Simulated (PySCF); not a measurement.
Gas-phase reaction: CdCl2 + 2 F2 ⇌ CdF2 + 2 ClF

Computed with PySCF and rigid-rotor harmonic-oscillator thermochemistry at 1 bar. † marks an energy on the PBE0/def2-TZVP geometry and frequencies; other levels use their own. MP2 freezes the core. All species are closed-shell singlets. B3LYP is the form with VWN-RPA correlation. Cd: scalar-relativistic def2 core potential, no spin-orbit coupling. MP2 isn't extrapolated to the basis-set limit.

PBE0/def2-QZVP† gives ΔH°(298 K) = -309 kJ.

What do MP2/def2-SVP†, B3LYP/def2-TZVP†, PBE0/def2-TZVP give?

MP2/def2-SVP†: -261 kJ; B3LYP/def2-TZVP†: -309 kJ; PBE0/def2-TZVP: -289 kJ. For scale, ΔH°(298 K) is -309 kJ at this level, -300 kJ at ωB97M-V/def2-TZVP†, and runs from -319 to -236 kJ over the 17 levels computed.
